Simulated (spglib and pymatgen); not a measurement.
Simulated powder pattern, Fe Kα, λ = 1.93735 Å (kinematic, ideal powder, no thermal factors, no anomalous dispersion; the 14 strongest lines at most, above 1 %, up to 2θ = 90°):

```tsv
2θ (°)	I/Imax (%)
21.43	100
23.61	19
24.70	34
27.58	26
32.10	18
42.04	15
42.18	31
43.66	21
44.03	39
44.13	19
51.00	28
51.32	55
74.93	17
75.61	17
```

### Question
To which candidate does the pattern belong?
(A) NaFeO2, R-3m, hexagonal axes (No. 166), a = b = 3.0180 Å, c = 16.0112 Å, α = β = 90.00°, γ = 120.00°
(B) Na2IrO3, C2/m (No. 12), a = 5.4766 Å, b = 9.4695 Å, c = 5.5331 Å, α = γ = 90.00°, β = 109.67°
(C) NaCrO2, R-3m, hexagonal axes (No. 166), a = b = 2.9908 Å, c = 15.7623 Å, α = β = 90.00°, γ = 120.00°
(D) NaAuO2, C2/m (No. 12), a = 6.5252 Å, b = 3.0220 Å, c = 6.1002 Å, α = γ = 90.00°, β = 118.14°

### Answer
B, Na2IrO3, C2/m (No. 12), a = 5.4766 Å, b = 9.4695 Å, c = 5.5331 Å, α = γ = 90.00°, β = 109.67°

Other candidates: NaCrO2, DFT-relaxed, Materials Project mp-578604; NaAuO2, DFT-relaxed, Materials Project mp-997089; NaFeO2, DFT-relaxed, Materials Project mp-19359.

Coordinates from mp-754844 of the Materials Project (computed, not measured). Worked out with spglib and pymatgen to 0.01 Å.
